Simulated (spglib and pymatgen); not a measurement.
**LuNiB4 structure problem**

Space group Pbam (No. 55); a = 5.838 Å, b = 11.313 Å, c = 3.341 Å, α = β = γ = 90.00°

| atom | site | symmetry | x | y | z |
|---|---|---|---|---|---|
| Lu | 4h | ..m | 0.1270 | 0.3500 | 0.5000 |
| Ni | 4h | ..m | 0.1334 | 0.0883 | 0.5000 |
| B | 4g | ..m | 0.3635 | 0.0328 | 0.0000 |
| B | 4g | ..m | 0.4785 | 0.3081 | 0.0000 |
| B | 4g | ..m | 0.2858 | 0.1854 | 0.0000 |
| B | 4g | ..m | 0.3858 | 0.4525 | 0.0000 |

Question: Which reflections appear in the electron diffraction pattern down [010]?

Answer: one of each Friedel pair, out to 0.91 1/Å (kinematic intensities, thin crystal, no double diffraction; above 0.5 % of the strongest):

```
hkl     g (1/Å)  d (Å)  I (%)
------  -------  -----  -----
001       0.299  3.341     24
002       0.599  1.670    100
400       0.685  1.460     40
401       0.748  1.337     28
4 0 -1    0.748  1.337     28
003       0.898  1.114    9.5
402       0.910  1.099     22
4 0 -2    0.910  1.099     22
```

Coordinates from mp-865491 of the Materials Project (computed, not measured). Worked out with spglib and pymatgen to 0.01 Å.
